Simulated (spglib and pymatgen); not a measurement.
Space group P6₂22 (No. 180); a = b = 5.486 Å, c = 8.012 Å, α = β = 90.00°, γ = 120.00°

| atom | site | symmetry | x | y | z |
|---|---|---|---|---|---|
| Pr | 3d | 222 | 0.5000 | 0.0000 | 0.5000 |
| B | 3c | 222 | 0.5000 | 0.0000 | 0.0000 |
| Pt | 6j | ..2 | 0.3083 | 0.1541 | 0.1667 |

Task: How many optical modes are there at Γ, of which symmetry, and which show in IR and Raman spectra?

Result: Point group 622, 12 atoms in the primitive cell, 36 modes. Γ = A1 + 4A2 + 4B1 + 3B2 + 7E1 + 5E2. Acoustic: A2 + E1. IR active: 3A2 + 6E1. Raman active: A1 + 6E1 + 5E2. Silent: 4B1 + 3B2. (Labels as in phonopy's character tables, standard setting.)

Coordinates from mp-1209526 of the Materials Project (computed, not measured). By spglib and pymatgen, symprec 0.01 Å.
